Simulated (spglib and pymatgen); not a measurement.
A powder of LaTa2CuClO7 is tetragonal.

Simulated powder pattern, Cu Kα1, λ = 1.54056 Å (kinematic, ideal powder, no thermal factors, no anomalous dispersion; the 18 strongest lines at most, above 1 %, up to 2θ = 90°):

```tsv
2θ (°)	I/Imax (%)
7.51	100
22.66	23
22.69	44
27.34	76
32.29	74
32.31	64
44.93	14
46.27	11
46.34	35
50.89	16
54.65	23
57.56	15
57.61	31
61.58	9.7
67.57	13
67.62	11
76.95	11
86.33	10
```

**Question.** Index the lines and give the lattice centring and cell parameters.

**Answer.** Centring P, a = 3.9152 Å, b = 3.9152 Å, c = 11.7628 Å, α = 90.00°, β = 90.00°, γ = 90.00°. Lines: 7.51° (001), 22.66° (003), 22.69° (100), 27.34° (102), 32.29° (103), 32.31° (110), 44.93° (114), 46.27° (006), 46.34° (200), 50.89° (115), 54.65° (212), 57.56° (116), 57.61° (213), 61.58° (205), 67.57° (206), 67.62° (220), 76.95° (310), 86.33° (218). The structure behind the pattern has space group P4/mmm (No. 123); the lines alone need not fix it.

Structure: Materials Project mp-1102721, relaxed with DFT. Worked out with spglib and pymatgen to 0.01 Å.
